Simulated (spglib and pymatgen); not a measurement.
## Ho$_{3}$PbC in Pm-3m

```cif
data_CHo3Pb
_chemical_formula_sum 'Ho3 Pb1 C1'
_space_group_name_H-M_alt 'Pm-3m'
_space_group_IT_number 221
_space_group_name_Hall '-P 4 2 3'
_cell_length_a 4.86346
_cell_length_b 4.86346
_cell_length_c 4.86346
_cell_angle_alpha 90.000
_cell_angle_beta 90.000
_cell_angle_gamma 90.000
loop_
_atom_site_label
_atom_site_type_symbol
_atom_site_symmetry_multiplicity
_atom_site_Wyckoff_symbol
_atom_site_fract_x
_atom_site_fract_y
_atom_site_fract_z
_atom_site_occupancy
Ho1 Ho 3 d 0.00000 0.00000 0.50000 1
Pb1 Pb 1 b 0.50000 0.50000 0.50000 1
C1 C 1 a 0.00000 0.00000 0.00000 1
```

**Question.** Describe the stacking of atomic layers parallel to (211) and the surface mesh of an ideal cut.

**Answer.** Surface mesh 6.878 Å × 8.424 Å, angle 90.0°, area 57.94 Å². The stacking repeats (up to a lateral shift) every 1.985 Å. Layers (atoms within 0.1 Å grouped), per mesh:

```
layer  height (Å)    atoms  gap to next (Å)
-----  ----------  -------  ---------------
1            0.00      Ho2             0.99
2            0.99  Pb Ho C             0.99
```

Structure: Materials Project mp-1206983, relaxed with DFT. By spglib and pymatgen, symprec 0.01 Å.
